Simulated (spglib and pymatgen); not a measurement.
A powder of Eu(MgH$_{3}$)$_{2}$ is tetragonal.

Simulated powder pattern, Cu Kα, λ = 1.54184 Å (kinematic, ideal powder, no thermal factors, no anomalous dispersion; the 18 strongest lines at most, above 1 %, up to 2θ = 90°):

| 2θ (°) | I/Imax (%) |
|---|---|
| 11.10 | 100 |
| 22.31 | 9.4 |
| 23.87 | 15 |
| 26.40 | 67 |
| 32.90 | 58 |
| 33.74 | 10.0 |
| 34.01 | 27 |
| 35.88 | 24 |
| 41.06 | 10 |
| 41.75 | 13 |
| 48.66 | 16 |
| 48.87 | 11 |
| 50.27 | 9.6 |
| 56.39 | 16 |
| 58.03 | 11 |
| 60.17 | 20 |
| 60.70 | 7.4 |
| 63.47 | 7.7 |

Q: Assign Miller indices and find the cell.

A: Centring P, a = b = 3.7276 Å, c = 7.9700 Å, α = β = γ = 90.00°. Lines: 11.10° (001), 22.31° (002), 23.87° (100), 26.40° (101), 32.90° (102), 33.74° (003), 34.01° (110), 35.88° (111), 41.06° (112), 41.75° (103), 48.66° (113), 48.87° (200), 50.27° (201), 56.39° (211), 58.03° (114), 60.17° (212), 60.70° (203), 63.47° (105). The structure behind the pattern has space group P4/mmm (No. 123); the lines alone need not fix it.

Structure: Materials Project mp-643738, relaxed with DFT. Analysis: spglib and pymatgen, 0.01 Å.
